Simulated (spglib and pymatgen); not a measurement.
Space group Pnma (No. 62); a = 6.944 Å, b = 4.218 Å, c = 7.239 Å, α = β = γ = 90.00°

```
atom  site  symmetry       x       y       z
----  ----  --------  ------  ------  ------
Tb      4c       .m.  0.4915  0.2500  0.2076
Ni      4c       .m.  0.1912  0.2500  0.9188
Ge      4c       .m.  0.1976  0.7500  0.0885
```

Problem. Describe the stacking of atomic layers parallel to (001) and the surface mesh of an ideal cut.

Solution. Surface mesh 4.218 Å × 6.944 Å, angle 90.0°, area 29.29 Å². The stacking repeats (up to a lateral shift) every 7.239 Å. Layers (atoms within 0.1 Å grouped), per mesh:

```
layer  height (Å)  atoms  gap to next (Å)
-----  ----------  -----  ---------------
1            0.03  Ni Ge             0.89
2            0.91     Tb             0.61
3            1.53     Tb             0.89
4            2.42  Ge Ni             1.23
5            3.65  Ni Ge             0.89
6            4.53     Tb             0.61
7            5.15     Tb             0.89
8            6.04  Ge Ni             1.23
```

Structure: Materials Project mp-21424, relaxed with DFT. Analysis: spglib and pymatgen, 0.01 Å.
